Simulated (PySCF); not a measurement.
Gas-phase reaction: 3 Sn(CH₃)₄ + C₆H₆ ⇌ 3 SnH₄ + 6 C₃H₅ (allyl)

Computed with PySCF (xtb for GFN2) and rigid-rotor harmonic-oscillator thermochemistry at 1 bar. † marks an energy on the PBE0/def2-TZVP geometry and frequencies; other levels use their own. MP2 and CCSD(T) freeze the core. Open shells (unrestricted): C₃H₅ (allyl) (multiplicity 2); the rest are closed-shell singlets. GFN2 has no spin-polarisation term. B3LYP is the form with VWN-RPA correlation. Sn: scalar-relativistic def2 core potential, no spin-orbit coupling. MP2 isn't extrapolated to the basis-set limit. CCSD(T) isn't extrapolated to the basis-set limit. Warning, spin contamination: C₃H₅ (allyl) (CCSD(T)/def2-SVP†, HF/def2-TZVP†, MP2/def2-SVP†).

```csv
level,"ΔH°(298 K), kJ"
B3LYP/def2-TZVP†,…
CCSD(T)/def2-SVP†,…
GFN2-xTB,…
HF/def2-TZVP†,812
M06-2X/def2-TZVP†,…
MP2/def2-SVP†,1576
PBE0/def2-SVP†,1327
LDA/def2-TZVP†,1561
```

Question: Fill in the missing entries.

Answer: 
- B3LYP/def2-TZVP†, ΔH°(298 K), kJ: 1222
- CCSD(T)/def2-SVP†, ΔH°(298 K), kJ: 1294
- GFN2-xTB, ΔH°(298 K), kJ: 1052
- M06-2X/def2-TZVP†, ΔH°(298 K), kJ: 1510
